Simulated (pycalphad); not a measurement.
All values are pycalphad results on the COST 507 light-alloy database (1999) (1 atm), not direct measurements. The database dates from 1999; later assessments differ in places, in temperatures and in the compounds included. Diffusion is slow at the low end, where real alloys seldom reach equilibrium.

Molar enthalpy of Zr-58.74Al (wt.%) in equilibrium (SER reference):

| T (°C) | H (kJ/mol) | phases |
|---|---|---|
| 2077 | 58.96 | liquid |
| 1927 | 53.93 | liquid |
| 1777 | 48.90 | liquid |
| 1702 | 46.39 | liquid |
| 1627 | 43.90 | liquid |
| 1477 | 25.15 | liquid + AL3ZR |
| 1327 | 16.94 | AL3ZR + liquid |
| 1177 | 11.01 | AL3ZR + liquid |
| 1027 | 5.73 | AL3ZR + liquid |
| 877 | 0.71 | AL3ZR + liquid |
| 727 | -4.20 | AL3ZR + liquid |
| 652 | -10.01 | AL3ZR + fcc |
| 577 | -12.46 | AL3ZR + fcc |
| 427 | -17.04 | AL3ZR + fcc |
| 277 | -21.33 | AL3ZR + fcc |

Cooling from 1627 °C to 652 °C, across the freezing range, releases 53.9 kJ/mol, or 1420 J/g. The slope is 33 J/(mol K) in the liquid and 33 J/(mol K) just below the solidus, where it includes any heat of precipitation. Liquidus 1584 °C, solidus 661 °C. Changes were sought between steps of 75 K, so a narrower field can be missed.

Database names, with the compositions (at.%) that they take in these runs: AL3ZR: Al 75 Zr 25.
